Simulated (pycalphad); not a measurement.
Source of the numbers: pycalphad with the COST 507 light-alloy database (1999); pressure 1 atm. The database dates from 1999; later assessments differ in places, in temperatures and in the compounds included. Phase fractions are per mole of atoms.

Q: Compare equilibrium and Scheil-Gulliver solidification of Al-14.67Sn-0.86Zn (at.%).

A: Both start at the liquidus, 875 K. In full equilibrium the last liquid goes at 495 K (range 380 K), and at 475 K the alloy holds fcc + bct (Sn). With no diffusion in the solid (Scheil-Gulliver, steps of 2 K) the liquid lasts to an invariant point at 471 K (range 404 K), where the last 0.04 of it freezes; the solid then holds fcc 0.85, bct (Sn) 0.15, hcp (Zn) under 0.01.

| last step ahead of the change, T (K) | liquid left there | liquid composition there (at.%) | solids forming below it |
|---|---|---|---|
| 875 | 1.00 | 14.7 Sn, 0.86 Zn | fcc |
| 495 | 0.15 | 95.0 Sn, 3.3 Zn | bct (Sn) + fcc |
| 471 | 0.04 | 85.4 Sn, 13.4 Zn | bct (Sn) + fcc + hcp (Zn) |
Solids once formed stay as they are in this model, so peritectic reactions do not proceed; the changes are located to one step.
